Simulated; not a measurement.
Diatomic AlF-, multiplicity 2 (lowest of 2S+1 = 2, 4 at CCSD(T)/def2-TZVPP on PBE0 minima; our sources give no spin for the ground state, which may be another).

The constants come from a fifth-degree fit in 1/R (seven points, main isotopes). In def2 and cc sets the state is the lowest found near the PBE0 minimum, followed along R.

Correlated levels freeze the cores.

Codes used: the program with Gaussian orbitals. Values without a source in brackets are computed.

Energies at CCSD(T)/aug-cc-pV(T+d)Z:

| R (Å) | E (hartree) |
|---|---|
| 1.611594 | -341.80391726 |
| 1.654917 | -341.80689255 |
| 1.694773 | -341.80801208 |
| 1.739829 | -341.80783129 |
| 1.784884 | -341.80647483 |
| 1.836871 | -341.80383313 |
| 1.897522 | -341.79973200 |

**Question.** With a reduced mass of 11.1485 u, find the minimum, the force constant and the constants.

**Answer.** A fifth-degree polynomial in 1/R puts the minimum at r_e = 1.7108 Å with force constant 301 N/m. Then ω_e = (1/2πc)√(k/μ) = 677 cm⁻¹ and B_e = h/(8π²cμr_e²) = 0.5166 cm⁻¹; the cubic and quartic terms give α_e = 0.0059 and ω_e x_e = 5.7 cm⁻¹.
